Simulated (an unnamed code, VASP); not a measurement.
# Ga2AsNO2 (Ga2O2 under honeycomb AsN, AA') in two plane-wave programs, part 2 of 2

Aim: how closely do two programs agree when they are given the same cell, functional and k mesh? Of the first pair: The structure shown is the start of the unnamed-code relaxation below; VASP solves that cell, so the two are compared at the walk's first step.

VASP 6.6.1 and the unnamed code.

So far: The starting structure; the unnamed code: relaxation, PBE with D4.

## Step 3: VASP: single point, PBE with D4, start cell, pair 1

Level of this step: PBE with D4; plane waves and PAW (O, Ga_d, N, As) (VASP).

The same cell, functional, mesh and smearing now go to VASP, with its own data sets.

Lines of VASP's logs that name or quote its potential files are left out.

INCAR reads:

```
SYSTEM = Ga2AsNO2
PREC = Accurate
ENCUT = 520
EDIFF = 1E-06
NELM = 120
ISMEAR = -1
SIGMA = 0.05
LREAL = .FALSE.
ALGO = Normal
GGA = PE
IVDW = 13
NBANDS = 30
LORBIT = 11
LWAVE = .FALSE.
LCHARG = .FALSE.
ISIF = 2
LDIPOL = .TRUE.
IDIPOL = 3
DIPOL = 0.5 0.5 0.497
LVHAR = .TRUE.
LASPH = .TRUE.
GGA_COMPAT = .FALSE.
EFERMI = MIDGAP
NELMDL = -8
KPAR = 2
```

POSCAR reads:

```
Ga2AsNO2
1.0
    2.9798000000      0.0000000000      0.0000000000
   -1.4899000000      2.5805820000      0.0000000000
    0.0000000000      0.0000000000     47.2198330000
O Ga N As
2 2 1 1
Direct
    0.3333333333      0.6666666667      0.4140209475
    0.3333333333      0.6666666667      0.5008453334
    0.0000000000      0.0000000000      0.4315965285
    0.0000000000      0.0000000000      0.4832697312
    0.6666666667      0.3333333333      0.5654368367
    0.0000000000      0.0000000000      0.5859790525
```

KPOINTS reads:

```
Automatic mesh
0
Gamma
12 12 1
0 0 0
```

PAW data sets: O, Ga_d, N and As (PBE family, release 64).

Command:

```console
> mpirun -np 2 vasp_std
```

Numbers of over 12 decimals in the logs are rounded to 6 here.

What it wrote:

```text
[banner, memory and clock lines left out]
running    2 mpi-ranks, on    1 nodes
 distrk:  each k-point on    1 cores,    2 groups
 distr:  one band on    1 cores,    1 groups

 POSCAR found type information on POSCAR O GaN As
 POSCAR found :  4 types and       6 ions
 LDA part: xc-table for (Slater+PW92), standard interpolation
 POSCAR, INCAR and KPOINTS ok, starting setup
 FFT: planning ... GRIDC
 FFT: planning ... GRID_SOFT
 FFT: planning ... GRID
 WAVECAR not read
 entering main loop
       N       E                     dE             d eps       ncg     rms          rms(c)
DAV:   1     0.431043011140E+03    0.43104E+03   -0.21027E+04  1324   0.145E+03
DAV:   2     0.419082474126E+02   -0.38913E+03   -0.37424E+03  1562   0.341E+02
DAV:   3    -0.332615255572E+02   -0.75170E+02   -0.73693E+02  1468   0.150E+02
DAV:   4    -0.376831113002E+02   -0.44216E+01   -0.43841E+01  1666   0.421E+01
DAV:   5    -0.377662147223E+02   -0.83103E-01   -0.82927E-01  1468   0.514E+00
DAV:   6    -0.377689457227E+02   -0.27310E-02   -0.27303E-02  1644   0.907E-01
DAV:   7    -0.377689964096E+02   -0.50687E-04   -0.50671E-04  1464   0.109E-01
DAV:   8    -0.377689980734E+02   -0.16638E-05   -0.16640E-05  1388   0.194E-02    0.134E+01
DAV:   9    -0.331742602252E+02    0.45947E+01   -0.22597E+01  1914   0.490E+01    0.554E+00
DAV:  10    -0.330533518158E+02    0.12091E+00   -0.32517E+00  1312   0.137E+01    0.331E+00
DAV:  11    -0.330261940753E+02    0.27158E-01   -0.54266E-01  1672   0.924E+00    0.112E+00
DAV:  12    -0.330140795067E+02    0.12115E-01   -0.78974E-02  1548   0.487E+00    0.321E-01
DAV:  13    -0.330140112876E+02    0.68219E-04   -0.23301E-02  1498   0.111E+00    0.161E-01
DAV:  14    -0.330136239855E+02    0.38730E-03   -0.20260E-03  1468   0.975E-01    0.756E-02
[...]
DAV:  21    -0.330132657963E+02   -0.35508E-04   -0.29560E-06  1004   0.111E-02    0.173E-03
DAV:  22    -0.330133144165E+02   -0.48620E-04   -0.18260E-06   962   0.965E-03    0.813E-04
DAV:  23    -0.330133262928E+02   -0.11876E-04   -0.59486E-07   934   0.632E-03    0.557E-04
DAV:  24    -0.330133340531E+02   -0.77603E-05   -0.34086E-07   836   0.582E-03    0.500E-04
DAV:  25    -0.330133360439E+02   -0.19908E-05   -0.14831E-07   816   0.351E-03    0.310E-04
DAV:  26    -0.330133375348E+02   -0.14909E-05   -0.43579E-08   798   0.482E-03    0.186E-04
DAV:  27    -0.330133403792E+02   -0.28444E-05   -0.11537E-07   766   0.234E-03    0.271E-04
DAV:  28    -0.330133410259E+02   -0.64672E-06   -0.41454E-08   792   0.330E-03
   1 F= -.34505056E+02 E0= -.34505056E+02  d E =-.198000E-08
```

From OUTCAR (step 3):

```text
ion  position               nearest neighbor table
   1  0.333  0.667  0.414-   3 1.91   3 1.91   3 1.91
   2  0.333  0.667  0.501-   4 1.91   4 1.91   4 1.91
   3  0.000  0.000  0.432-   1 1.91   1 1.91   1 1.91   4 2.44
   4  0.000  0.000  0.483-   2 1.91   2 1.91   2 1.91   3 2.44
   5  0.667  0.333  0.565-   6 1.98   6 1.98   6 1.98
   6  0.000  0.000  0.586-   5 1.98   5 1.98   5 1.98

  LATTYP: Found a hexagonal cell.
 ALAT       =     2.9798000000
 C/A-ratio  =    15.8466450769

 Subroutine GETGRP returns: Found  6 space group operations
 (whereof  6 operations were pure point group operations)

The static configuration has the point symmetry C_3v.

 Found     19 irreducible k-points:

   k-points           NKPTS =     19   k-points in BZ     NKDIM =     19   number of bands    NBANDS=     30

   dimension x,y,z NGX =    24 NGY =   24 NGZ =  360
   dimension x,y,z NGXF=    48 NGYF=   48 NGZF=  720

   ENCUT  =  520.0 eV  38.22 Ry    6.18 a.u.   5.54  5.54 87.80*2*pi/ulx,y,z

   NELECT =      48.0000    total number of electrons

 k-points in reciprocal lattice and weights: Automatic mesh
   0.00000000  0.00000000  0.00000000       0.007
   0.08333333  0.00000000  0.00000000       0.042
   0.16666667 -0.00000000  0.00000000       0.042
   0.25000000  0.00000000  0.00000000       0.042
   0.33333333 -0.00000000  0.00000000       0.042
   0.41666667  0.00000000  0.00000000       0.042
   0.50000000  0.00000000  0.00000000       0.021
   0.08333333  0.08333333  0.00000000       0.042
   0.16666667  0.08333333  0.00000000       0.083
[...]
0.33333333  0.25000000  0.00000000       0.083
   0.33333333  0.33333333  0.00000000       0.014

 dipolmoment           0.000000      0.000000     -0.083148 electrons x Angstroem

 average (electrostatic) potential at core
       1 -78.8556       2 -78.8693       3 -73.2240       4 -73.2346       5 -72.7156
       6 -59.1982

 E-fermi :  -3.3495

 k-point     1 :       0.0000    0.0000    0.0000
  band No.  band energies     occupation
    ...
     20      -5.8412      2.00000
     21      -5.8319      2.00000
     22      -5.8319      2.00000
     23      -5.1907      2.00000
     24      -4.5493      2.00000
     25      -2.1319      0.00000
     26      -1.8556      0.00000
     27       0.9532      0.00000
     28       0.9950      0.00000
     29       1.3911      0.00000
    ...

 k-point     2 :       0.0833    0.0000    0.0000
  band No.  band energies     occupation
    ...
     20      -5.9957      2.00000
     21      -5.9545      2.00000
     22      -5.9127      2.00000
     23      -5.0371      2.00000
     24      -4.4790      2.00000
     25      -1.7619      0.00000
     26      -1.3499      0.00000
     27       1.1155      0.00000
     28       1.3102      0.00000
     29       1.4644      0.00000
    ...

 k-point     3 :       0.1667   -0.0000    0.0000
  band No.  band energies     occupation
    ...
     20      -6.3881      2.00000
     21      -6.1708      2.00000
     22      -6.1120      2.00000
     23      -4.8367      2.00000
     24      -4.3797      2.00000
     25      -1.0037      0.00000
     26      -0.7551      0.00000
     27       0.6577      0.00000
     28       1.6903      0.00000
     29       2.0261      0.00000
    ...

  DFT-D4 for vdW energy calculation

  Edisp (eV):   -1.49172

  Total       1.94196     1.94196    -0.81107     0.00000     0.00000     0.00000
  in kB       8.56885     8.56885    -3.57882     0.00000     0.00000     0.00000
  external pressure =        4.52 kB  Pullay stress =        0.00 kB

  energy-cutoff  :      520.00
  volume of cell :      363.10
      direct lattice vectors                 reciprocal lattice vectors
     2.979800000  0.000000000  0.000000000     0.335592993  0.193754742  0.000000000
    -1.489900000  2.580582000  0.000000000     0.000000000  0.387509484  0.000000000
     0.000000000  0.000000000 47.219833000     0.000000000  0.000000000  0.021177542

 POSITION                                       TOTAL-FORCE (eV/Angst)
 -----------------------------------------------------------------------------------
     -0.00000      1.72039     19.55000         0.000000     -0.000000      0.428659
     -0.00000      1.72039     23.64983        -0.000000     -0.000000     -0.413008
      0.00000      0.00000     20.37992         0.000000     -0.000000     -0.695235
      0.00000      0.00000     22.81992        -0.000000      0.000000      0.757615
      1.48990      0.86019     26.69983        -0.000000     -0.000000      0.299651
      0.00000      0.00000     27.66983         0.000000      0.000000     -0.377682
 -----------------------------------------------------------------------------------
    total drift:                                0.000000      0.000002     -0.002654

  FREE ENERGIE OF THE ION-ELECTRON SYSTEM (eV)
  ---------------------------------------------------
  free  energy   TOTEN  =       -34.5050562887 eV

  energy  without entropy=      -34.5050562867  energy(sigma->0) =      -34.50505629

 vacuum level on the upper side and lower side of the slab         1.263         3.219

 total charge
# of ion       s       p       d       tot
------------------------------------------
    1        1.571   3.449   0.000   5.020
    2        1.572   3.449   0.000   5.021
    3        0.821   0.827  10.143  11.790
    4        0.822   0.827  10.143  11.791
    5        1.304   2.314   0.000   3.618
    6        1.270   1.328   0.118   2.716
--------------------------------------------------
tot          7.359  12.193  20.403  39.955

[... 3 further parts left out ...]
```

## Step 4: Comparison

Known differences besides the potentials themselves: the unnamed code cuts the interaction across the vacuum, VASP repeats the sheet with a dipole correction (LDIPOL); the data sets hold 58 valence electrons in the unnamed code (on its default PAW (the set named soft_2) files) and 48 in VASP; the cutoff is 420 eV in the unnamed code and 520 eV in VASP. Total energies have different zeros and are not compared.

Forces (eV/Å; atoms numbered as in POSCAR):

```tsv
atom	unnamed code x, y, z	VASP x, y, z
O1	0.000, 0.000, 0.470	0.000, 0.000, 0.429
O2	0.000, 0.000, -0.455	0.000, 0.000, -0.413
Ga3	0.000, 0.000, -0.726	0.000, 0.000, -0.695
Ga4	0.000, 0.000, 0.797	0.000, 0.000, 0.758
N5	0.000, 0.000, 0.391	0.000, 0.000, 0.300
As6	0.000, 0.000, -0.478	0.000, 0.000, -0.378
```

The forces differ by 37 meV/Å r.m.s., which is 12.2 % of the r.m.s. force of 0.302 eV/Å (both taken over all components). Where the cell holds vacuum, a pressure given here is an average over it and none of the material.

## Step 5: Further runs

Further runs change the set-up of one program: the unnamed code's method, potentials or start, or VASP's data sets, cutoff or form of LDA. The table gives that difference for each run.

```tsv
run	r.m.s. force difference (meV/Å)
as above	37
VASP with the data sets O, Ga_d, N and As_d	18
```

## Step 6: unnamed code: relaxation, PBE with D4

This run makes the geometry at which the two programs are then compared.

The structure compared here is the end of the unnamed-code relaxation.

This is the run of step 2 again, met here at its other cell.

## Step 7: VASP: single point, PBE with D4, relaxed cell, pair 2

The same cell, functional, mesh and smearing now go to VASP, with its own data sets.

INCAR is that of step 3.

POSCAR reads:

```
Ga2AsNO2
1.0
    3.0297912440      0.0000000000      0.0000000000
   -1.5148956220      2.6238761855      0.0000000000
    0.0000000000      0.0000000000     47.2198328589
O Ga N As
2 2 1 1
Direct
    0.3333333333      0.6666666667      0.4184033499
    0.3333333333      0.6666666667      0.5032231674
    0.0000000000      0.0000000000      0.4345826566
    0.0000000000      0.0000000000      0.4871360771
    0.6666666667      0.3333333333      0.5590940328
    0.0000000000      0.0000000000      0.5787091641
```

KPOINTS is that of step 3.

Command:

```console
> mpirun -np 2 vasp_std
```

What it wrote:

```text
[... set-up lines as in an earlier step ...]
 entering main loop
       N       E                     dE             d eps       ncg     rms          rms(c)
DAV:   1     0.432442809049E+03    0.43244E+03   -0.21028E+04  1324   0.144E+03
DAV:   2     0.427046754378E+02   -0.38974E+03   -0.37541E+03  1550   0.339E+02
DAV:   3    -0.328378879371E+02   -0.75543E+02   -0.73834E+02  1416   0.149E+02
DAV:   4    -0.378700172789E+02   -0.50321E+01   -0.49873E+01  1706   0.436E+01
[...]
DAV:  26    -0.330801273066E+02   -0.35478E-05   -0.11537E-07   788   0.398E-03    0.194E-04
DAV:  27    -0.330801290500E+02   -0.17433E-05   -0.13849E-07   760   0.195E-03    0.224E-04
DAV:  28    -0.330801293182E+02   -0.26820E-06   -0.39355E-08   738   0.127E-03
   1 F= -.34606098E+02 E0= -.34606098E+02  d E =-.106490E-06
```

From OUTCAR (step 7):

```text
  Edisp (eV):   -1.52597

  Total       0.31607     0.31607     0.10729     0.00000     0.00000     0.00000
  in kB       1.34902     1.34902     0.45793     0.00000     0.00000     0.00000
  external pressure =        1.05 kB  Pullay stress =        0.00 kB

 POSITION                                       TOTAL-FORCE (eV/Angst)
 -----------------------------------------------------------------------------------
     -0.00000      1.74925     19.75694        -0.000000      0.000000     -0.040800
     -0.00000      1.74925     23.76211        -0.000000      0.000000      0.040488
      0.00000      0.00000     20.52092         0.000000     -0.000000      0.033117
      0.00000      0.00000     23.00248        -0.000000      0.000000     -0.041341
      1.51490      0.87463     26.40033         0.000000     -0.000000     -0.084842
      0.00000      0.00000     27.32655        -0.000000      0.000000      0.093378
 -----------------------------------------------------------------------------------
    total drift:                               -0.000000     -0.000000     -0.003157

  FREE ENERGIE OF THE ION-ELECTRON SYSTEM (eV)
  ---------------------------------------------------
  free  energy   TOTEN  =       -34.6060983861 eV

  energy  without entropy=      -34.6060982796  energy(sigma->0) =      -34.60609833

[... 1 part as in an earlier step ...]

[... 2 further parts left out ...]
[key lines of the parts left out:]
E-fermi :  -3.2533
```

## Step 8: Side by side

What differs besides the data sets and the points named for the pairs above, as far as they apply: the data sets hold 58 valence electrons in the unnamed code (on its default PAW (the set named soft_2) files) and 48 in VASP. Total energies have different zeros and are not compared.

Compared:

```tsv
quantity	unnamed code	VASP	difference
gap on the k mesh (eV)	1.504	1.489	+0.014
```

Forces (eV/Å; atoms numbered as in POSCAR):

```tsv
atom	unnamed code x, y, z	VASP x, y, z
O1	0.000, 0.000, 0.000	0.000, 0.000, -0.041
O2	0.000, 0.000, -0.001	0.000, 0.000, 0.040
Ga3	0.000, 0.000, 0.000	0.000, 0.000, 0.033
Ga4	0.000, 0.000, 0.001	0.000, 0.000, -0.041
N5	0.000, 0.000, 0.000	0.000, 0.000, -0.085
As6	0.000, 0.000, 0.000	0.000, 0.000, 0.093
```

The forces differ by 35 meV/Å r.m.s., where the r.m.s. force is 0.000 eV/Å in the unnamed code and 0.035 eV/Å in VASP: the atoms lie near their places of rest in the unnamed code, so a percentage would say little (all taken over all components). A gap on the mesh is an upper bound, since the band edges may lie between its points. Where the cell holds vacuum, a pressure given here is an average over it and none of the material.

## Step 9: Results

* r.m.s. force difference (single point, PBE with D4, start cell, pair 1): 12 % of the r.m.s. force
* r.m.s. force difference (single point, PBE with D4, relaxed cell, pair 2): 35 meV/Å

**Reading.** The r.m.s. force difference is 12 % of the r.m.s. force (single point, PBE with D4, start cell, pair 1), beyond the 3 % picked in this series as the mark of a large difference. The data sets hold unlike numbers of valence electrons (58 in the unnamed code and 48 in VASP), so part of the differences may come from the potentials. Single point, PBE with D4, start cell, pair 1, VASP with the data sets O, Ga_d, N and As_d: r.m.s. force difference goes from 37 to 18 meV/Å. What causes the difference of the single point, PBE with D4, relaxed cell, pair 2 pair stays open here. Such differences can come from data sets, numerical settings and the points named under the comparisons, not from the functional's error against experiment.

[Lines on the potential files, build, host, timing and source positions are cut from VASP's logs without a mark.]

[Logs are printed without paths, hosts, clocks, repeated set-up lines and the standing remarks that a program may print on its own settings, such as how far it seeks lower states.]

[Hosts, paths, dates, database ids (printed as entryN), source tags and the programs' standing remarks are cut or masked in the printed files.]

[VASP runs that did not converge can be left out without a line of their own.]
